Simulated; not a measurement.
# How does a perpendicular field change the gap of a stack? 1T-ZnBr2 5 layers, AA; H-type MoS2 bilayer, 3R (AB); and others

A field along the normal shifts the electron levels of the layers of a stack against each other, which can narrow the gap. How much does it do so in these stacks?

**Method.** Plane waves with PAW datasets (the program's set soft_2), functional as listed. Cell and atoms are relaxed without field and then held; the field is the one outside the slab, along the direction from the lower to the upper layer, with a dipole correction. It raises electron energies on the upper side; 18 Å of vacuum. The vacuum step is the upper level less the lower, without field. Each gap is the smaller of those found on the symmetry path and on the k-mesh.

The runs side by side:

```
                        stack     functional  outer atoms apart (Å)  vacuum step (eV)  gap, no field (eV)  largest field (V/Å)  gap there (eV)  mean slope (eV per V/Å)
        1T-ZnBr2 5 layers, AA     PBE-D3(BJ)                   27.9              0.00                3.24                  0.3            1.50                    −5.80
     H-type WS2 6 layers, AA'     PBE-D3(BJ)                   33.5              0.00                0.97                  0.3            0.17                    −2.64
   H-type ZrBr2 5 layers, AA'     PBE-D3(BJ)                   31.1              0.00                0.59                  0.3            none         −1.96 or steeper
        1T-SnSSe 3 layers, AA     PBE-D3(BJ)                   14.9             +0.71                0.64                 0.25            0.36                    −1.12
H-type MoSSe bilayer, 3R (AB)         PBE-D4                    9.4             +1.32                0.87                 0.25            0.73                    −0.58
      antimonene bilayer, AA'  PBEsol-D3(BJ)                    7.2              0.00                0.66                 0.25            0.57                    −0.33
 H-type MoS2 bilayer, 3R (AB)     PBE-D3(BJ)                    9.2             −0.08                1.19                  0.4            1.08                    −0.26
```

**Answer.** The mean slope runs from −5.80 (1T-ZnBr2 5 layers, AA) to −0.26 eV per V/Å (H-type MoS2 bilayer, 3R (AB)). The gap changes in every stack, and it is closed in H-type ZrBr2 5 layers, AA'. Unscreened, electron energies at the outer atoms would part by the field times their distance, 27.9 eV per V/Å for 1T-ZnBr2 5 layers, AA; its mean slope is 21 % of that, as the stack screens the field and band edges need not sit on the outer layers.

What the numbers leave out: The change need not be linear, and the largest fields differ between rows. Functionals are mixed. Spin-orbit coupling is left out; slopes are formed before rounding. Magnetic stacks, RPBE runs, gaps under 0.3 eV, affinities under 2.5 eV (where a strong field can spill charge into the vacuum) and elements from Hg on are not in this series. A stack with a vacuum step answers the two signs of the field differently. The table is a selection: not every member that was run is listed.

Wall times in the study that this comes from, which may hold more runs than are used here (cutoff 420 eV), on shared hosts:

| run | level | formula | atoms | k-mesh | hardware | runs | wall time |
| --- | --- | --- | --- | --- | --- | --- | --- |
| cell relaxation | PBE-D3(BJ) | ZnBr2; ZrBr2 | 15 | 12×12×1 | 4 threads of Arm Neoverse N1 | 2 | 11 to 18 min each |
| SCF, bands and DOS | PBE-D3(BJ) | ZnBr2; ZrBr2 | 15 | 12×12×1 to 18×18×1 | 4 threads of Arm Neoverse N1 | 2 | 2.1 to 3.5 min each |
| SCF and bands | PBE-D3(BJ) | ZnBr2; ZrBr2 | 15 | 12×12×1 to 18×18×1 | 4 threads of Arm Neoverse N1 | 8 | 2.1 to 3.8 min each |
| cell relaxation | PBE-D3(BJ) | WS2 | 18 | 12×12×1 | 4 threads of Arm Neoverse V1 | 1 | 11 min |
| SCF, bands and DOS | PBE-D3(BJ) | WS2 | 18 | 18×18×1 | 4 threads of Arm Neoverse V1 | 1 | 2.4 min |
| SCF and bands | PBE-D3(BJ) | WS2 | 18 | 18×18×1 | 4 threads of Arm Neoverse V1 | 4 | 2.5 to 2.6 min each |
| cell relaxation | PBE-D3(BJ) | SnSeS | 9 | 12×12×1 | 4 threads of Intel Xeon Platinum 8488C (Sapphire Rapids) | 1 | 4.1 min |
| SCF, bands and DOS | PBE-D3(BJ) | SnSeS | 9 | 12×12×1 | 4 threads of Intel Xeon Platinum 8488C (Sapphire Rapids) | 2 | 35 to 36 s each |
| SCF and bands | PBE-D3(BJ) | SnSeS | 9 | 12×12×1 | 4 threads of Intel Xeon Platinum 8488C (Sapphire Rapids) | 4 | 22 s each |
| relaxation of atoms | PBE-D3(BJ) | SnSeS | 9 | 12×12×1 | 4 threads of Intel Xeon Platinum 8488C (Sapphire Rapids) | 2 | 31 to 37 s each |
| cell relaxation | PBE-D4 | MoSeS | 6 | 12×12×1 | 4 threads of Intel Xeon Platinum 8259CL at 2.50GHz (Skylake/Cascade Lake) | 1 | 2.5 min |
| SCF, bands and DOS | PBE-D4 | MoSeS | 6 | 18×18×1 | 4 threads of Intel Xeon Platinum 8259CL at 2.50GHz (Skylake/Cascade Lake) | 2 | 43 to 51 s each |
| SCF and bands | PBE-D4 | MoSeS | 6 | 18×18×1 | 4 threads of Intel Xeon Platinum 8259CL at 2.50GHz (Skylake/Cascade Lake) | 4 | 26 to 29 s each |
| SCF and bands | PBE, spin-orbit | MoSeS | 6 | 12×12×1 | 4 threads of Intel Xeon Platinum 8259CL at 2.50GHz (Skylake/Cascade Lake) | 2 | 67 to 93 s each |
| cell relaxation | PBEsol-D3(BJ) | Sb | 4 | 12×12×1 | 4 threads of Arm Neoverse V2 | 1 | 54 s |
| SCF, bands and DOS | PBEsol-D3(BJ) | Sb | 4 | 12×12×1 | 4 threads of Arm Neoverse V2 | 2 | 17 s each |
| SCF and bands | PBEsol-D3(BJ) | Sb | 4 | 12×12×1 | 4 threads of Arm Neoverse V2 | 4 | 11 s each |
| SCF and bands | PBE, spin-orbit | Sb | 4 | 12×12×1 | 4 threads of Arm Neoverse V2 | 2 | 74 to 89 s each |
| cell relaxation | PBE-D3(BJ) | MoS2 | 6 | 12×12×1 | 2 threads of Intel Xeon at 2.50GHz (Skylake/Cascade Lake) | 1 | 4.3 min |
| SCF, bands and DOS | PBE-D3(BJ) | MoS2 | 6 | 18×18×1 | 2 threads of Intel Xeon at 2.50GHz (Skylake/Cascade Lake) | 1 | 44 s |
| SCF and bands | PBE-D3(BJ) | MoS2 | 6 | 18×18×1 | 2 threads of Intel Xeon at 2.50GHz (Skylake/Cascade Lake) | 10 | 43 to 52 s each |

[Logs are printed without paths, hosts, clocks, repeated set-up lines and the standing remarks that a program may print on its own settings, such as how far it seeks lower states.]
